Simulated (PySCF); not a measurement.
Gas-phase reaction: 3 GeH2F2 + 5 GeH2 → 2 Ge3H8 + 2 GeF3

Method: PySCF energies plus ideal-gas RRHO corrections (1 bar). † marks an energy on the PBE0/def2-TZVP geometry and frequencies; other levels use their own. MP2 freezes the core. 6-31G* has spherical d functions here. Open shells (unrestricted): GeF3 (multiplicity 2); the rest are closed-shell singlets. B3LYP is the form with VWN-RPA correlation. Ge: all electrons, no relativistic terms. GeH2F2, GeH2, GeF3: computed as isolated molecules; such fragments, hydroxides, amides, oligomers or adducts are transient or little studied in the gas. MP2 isn't extrapolated to the basis-set limit; its ΔH°(298 K) is -702.0 kJ in def2-SVP and -752.7 kJ in def2-TZVPP. The harmonic model lacks anharmonicity and excited electronic states, which grow with temperature; levels with a mode under 35 cm⁻¹ are left out. Internal rotation in Ge3H8 is treated as a harmonic vibration of one conformer, which makes the entropy rough.

```json
[
 {"level": "B3LYP/6-31G*", "ΔE electronic, kJ": "-619", "ΔH°(298 K), kJ": "-575", "ΔS°(298 K), J/K": "-554", "ΔG°(1800 K), kJ": "338"},
 {"level": "B3LYP/def2-TZVP†", "ΔE electronic, kJ": "-613", "ΔH°(298 K), kJ": "-568", "ΔS°(298 K), J/K": "-561", "ΔG°(1800 K), kJ": "360"},
 {"level": "BLYP/def2-TZVP†", "ΔE electronic, kJ": "-573", "ΔH°(298 K), kJ": "-528", "ΔS°(298 K), J/K": "-561", "ΔG°(1800 K), kJ": "400"},
 {"level": "HF/6-31G*", "ΔE electronic, kJ": "-612", "ΔH°(298 K), kJ": "-567", "ΔS°(298 K), J/K": "-570", "ΔG°(1800 K), kJ": "380"},
 {"level": "HF/def2-TZVP†", "ΔE electronic, kJ": "-603", "ΔH°(298 K), kJ": "-558", "ΔS°(298 K), J/K": "-561", "ΔG°(1800 K), kJ": "370"},
 {"level": "M06-2X/def2-TZVP†", "ΔE electronic, kJ": "-665", "ΔH°(298 K), kJ": "-620", "ΔS°(298 K), J/K": "-561", "ΔG°(1800 K), kJ": "308"},
 {"level": "MP2/def2-SVP†", "ΔE electronic, kJ": "-747", "ΔH°(298 K), kJ": "-702", "ΔS°(298 K), J/K": "-561", "ΔG°(1800 K), kJ": "226"},
 {"level": "PBE/def2-TZVP†", "ΔE electronic, kJ": "-728", "ΔH°(298 K), kJ": "-684", "ΔS°(298 K), J/K": "-561", "ΔG°(1800 K), kJ": "245"},
 {"level": "r2SCAN/def2-TZVP†", "ΔE electronic, kJ": "-806", "ΔH°(298 K), kJ": "-761", "ΔS°(298 K), J/K": "-561", "ΔG°(1800 K), kJ": "167"},
 {"level": "LDA/def2-TZVP†", "ΔE electronic, kJ": "-886", "ΔH°(298 K), kJ": "-842", "ΔS°(298 K), J/K": "-561", "ΔG°(1800 K), kJ": "86"}
]
```
ΔH° is lowest at LDA/def2-TZVP† and highest at BLYP/def2-TZVP†. No reference value is set beside these.
